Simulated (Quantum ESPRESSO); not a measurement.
Field gradients of Ca3SbP from PBE PAW (JTH datasets; density from pw.x of a modified build of Quantum ESPRESSO, gradients reconstructed from it by a script), 20 Ha, k-mesh 4×4×4 through Γ:

```
CELL_PARAMETERS angstrom
      5.32862     0.00000     0.00000
      0.00000     5.32862     0.00000
      0.00000     0.00000     5.49009
ATOMIC_POSITIONS crystal
  Ca 0.00000 0.50000 0.50000
  Ca 0.50000 0.00000 0.50000
  Ca 0.50000 0.50000 0.00000
  Sb 0.00000 0.00000 0.00000
  P  0.50000 0.50000 0.50000
```
The cell was made here from a computed Materials Project entry: strained by +2 % along the cube axis and by -1 % across it, atoms relaxed (PBE without dispersion, pw.x of Quantum ESPRESSO, symmetry kept). The parent is Ca3SbP in Pm-3m; whether this form has been observed was not checked. Stability against distortions was not tested.

Vzz is the sum of three terms, each taken along its main axis: the smooth valence density, the ions (nucleus and frozen core) with the augmentation charges of all other spheres, and the all-electron minus smooth density in the atom's own sphere. The split hangs on the datasets.  Cores are frozen. Ca, Sb, P had no test against all-electron runs. Spin–orbit coupling is left out, a limit on Sb.

```tsv
site	smooth valence density	ions and other spheres	own sphere	Vzz (a.u.)
Ca1 (atoms 1, 2)	-0.176	0.178	(withheld)	(withheld)
Ca2 (atom 3)	-0.164	0.164	(withheld)	(withheld)
Sb (atom 4)	0.000	0.002	(withheld)	(withheld)
P (atom 5)	0.035	-0.029	(withheld)	(withheld)
```

Q: What belongs in the gaps?

A: 
- Ca1 (atoms 1, 2), own sphere: -0.899
- Ca1 (atoms 1, 2), Vzz (a.u.): -0.898
- Ca2 (atom 3), own sphere: -0.722
- Ca2 (atom 3), Vzz (a.u.): -0.722
- Sb (atom 4), own sphere: 0.254
- Sb (atom 4), Vzz (a.u.): 0.257
- P (atom 5), own sphere: 0.099
- P (atom 5), Vzz (a.u.): 0.106
